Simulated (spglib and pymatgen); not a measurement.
## Pr₅P₁₂Ru₁₉ in P-62m

```cif
data_P12Pr5Ru19
_chemical_formula_sum 'Pr5 P12 Ru19'
_space_group_name_H-M_alt 'P-62m'
_space_group_IT_number 189
_space_group_name_Hall 'P -6 -2'
_cell_length_a 12.57808
_cell_length_b 12.57808
_cell_length_c 4.01651
_cell_angle_alpha 90.000
_cell_angle_beta 90.000
_cell_angle_gamma 120.000
loop_
_atom_site_label
_atom_site_type_symbol
_atom_site_symmetry_multiplicity
_atom_site_Wyckoff_symbol
_atom_site_fract_x
_atom_site_fract_y
_atom_site_fract_z
_atom_site_occupancy
Pr1 Pr 3 g 0.18410 0.18410 0.50000 1
Pr2 Pr 2 c 0.33333 0.66667 0.00000 1
P1 P 3 f 0.00000 0.18870 0.00000 1
P2 P 6 k 0.17140 0.47510 0.50000 1
P3 P 3 f 0.00000 0.62430 0.00000 1
Ru1 Ru 3 f 0.00000 0.44520 0.00000 1
Ru2 Ru 3 g 0.71440 0.71440 0.50000 1
Ru3 Ru 6 j 0.18470 0.37890 0.00000 1
Ru4 Ru 6 k 0.12390 0.63190 0.50000 1
Ru5 Ru 1 a 0.00000 0.00000 0.00000 1
```

Problem. Do the factor-group analysis of the Γ-point phonons.

Solution. Point group -6m2, 36 atoms in the primitive cell, 108 modes. Γ = 11A1' + 11A2' + 25E' + 4A1'' + 10A2'' + 11E''. Acoustic: E' + A2''. IR active: 24E' + 9A2''. Raman active: 11A1' + 24E' + 11E''. Silent: 11A2' + 4A1''. (Labels as in phonopy's character tables, standard setting.)

Coordinates from mp-1205135 of the Materials Project (computed, not measured). (spglib and pymatgen; tolerance 0.01 Å.)
